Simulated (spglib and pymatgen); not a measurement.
The cell below is in an arbitrary setting: basis, origin, orientation and order of atoms are not standard.

```
CELL_PARAMETERS angstrom
     -9.28989     2.59815     4.13569
     -4.26230     8.05497    -1.10084
      7.93796     0.48527    -9.10956
ATOMIC_POSITIONS crystal
  C  0.68908 0.41168 0.08891
  C  0.50494 0.91168 0.90477
  C  0.29926 0.16018 0.84041
  C  0.11512 0.66018 0.65627
  O  0.76403 0.84530 0.49046
  O  0.04017 0.22656 0.25472
  O  0.76379 0.41404 0.24543
  O  0.90955 0.34530 0.63598
  O  0.89465 0.72656 0.10920
  O  0.54231 0.15782 0.00165
  O  0.04041 0.65782 0.49975
  O  0.26189 0.91404 0.74353
  Tl 0.64157 0.54712 0.80783
  Tl 0.05549 0.02474 0.83021
  Tl 0.16263 0.52474 0.93735
  Tl 0.74871 0.04712 0.91497
```

Problem. Find the space group, the conventional cell and the occupied Wyckoff positions.

Solution. Monoclinic, point group 2/m, Pearson symbol mP16; the primitive cell holds 16 atoms. Sites, in one of the equivalent choices of origin:

Space group P2₁/c (No. 14); a = 6.812 Å, b = 6.006 Å, c = 6.942 Å, α = γ = 90.00°, β = 99.48°

```csv
atom,site,symmetry,x,y,z
Tl,4e,1,0.8042,0.4464,0.1846
C,4e,1,0.4293,0.4079,0.4464
O,4e,1,0.5111,0.2490,0.3670
O,4e,1,0.2441,0.4272,0.4466
```

The structure is the DFT-relaxed one (GGA, GGA+U or r2SCAN) of Materials Project entry mp-556745. (spglib and pymatgen; tolerance 0.01 Å.)
